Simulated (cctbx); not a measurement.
**Lattice, Laue class and space group of a new crystal**

Cell: a = 5.2410 Å, b = 5.2410 Å, c = 8.1120 Å, α = 90.00°, β = 90.00°, γ = 120.00°. Expected content of the cell: La1 Zn6 Si6.

The data are simulated with cctbx, not measured: Mo Kα, λ = 0.71073 Å, to d = 0.65 Å, 50 % of the full sphere, strongest reflection 5000 counts, noise from counting, a 6 % proportional error and a noise floor of 8 counts (s.d.); no absorption.

Tests on the unmerged data give:

```text
1444 reflections to d = 0.653 A
centring   violations  <I/sigma> of those
    A        370 of   730      4.8
    B        373 of   727      4.9
    C        363 of   747      4.8
    I        356 of   713      4.8
    R        502 of   953      5.3
    F        553 of  1102      4.8
Laue class    unique    Rint  (classes that these axes allow; Friedel mates merged)
P -1             1077   0.061
P 1 1 2/m         705   0.064
P -3              482   0.069
P -3 1 m          283   0.073
P -3 m 1          311   0.073
P 6/m             263   0.073
P 6/m m m         185   0.076
space group    extra absences  I>4sigma  <I/sigma>
P 6 2 2                 0          0         -  acentric
P 6 m m                 0          0         -  acentric
P -6 m 2                0          0         -  acentric
P -6 2 m                0          0         -  acentric
P 6/m m m               0          0         -  centric
Wilson B = 1.34 A^2   <|E^2-1|> = 0.750 (0.968 centric, 0.736 acentric)   E^2>4: 1.1 %
shell (A)         n   <I/sigma>
 4.54 - 1.30     32     21.5
 1.30 - 1.03     23     20.7
 1.03 - 0.90     23     16.7
 0.90 - 0.82     24     12.1
 0.82 - 0.76     20     13.7
 0.76 - 0.72     23     10.2
 0.72 - 0.68     18      9.3
 0.68 - 0.65     22      8.1
```

**Question.** What are the lattice type, the Laue class and the likely space group?

Every centring test has many violations, so the lattice is primitive.

Rint stays low (0.061 to 0.076) up to P 6/m m m, the highest class in these axes.

5 settings pass the absence test. No glide or screw absences show, which leaves P 6 2 2, P 6 m m, P -6 m 2, P -6 2 m and P 6/m m m.

⟨|E²−1|⟩ = 0.750 leans to a non-centrosymmetric structure. Here that hint misleads: the statistic assumes many like atoms on general positions, and few, heavy or special-position atoms break it. The Wilson B of 1.34 Å² means U ≈ 0.0170 Å².

The true group is P6/mmm (no. 191), Laue class 6/mmm, centrosymmetric. The tables only narrow the choice to the tied entries; cell content, site symmetry and trial solutions must settle it.

This is a model crystal, built by substitution and not relaxed, with assumed displacement parameters.

Measured cost: 0.34 s on 1 thread of Arm Neoverse V1, shared host (cctbx, space-group search, LaZn6Si6).

[Logs are printed without paths, hosts, clocks, repeated set-up lines and the standing remarks that a program may print on its own settings, such as how far it seeks lower states.]
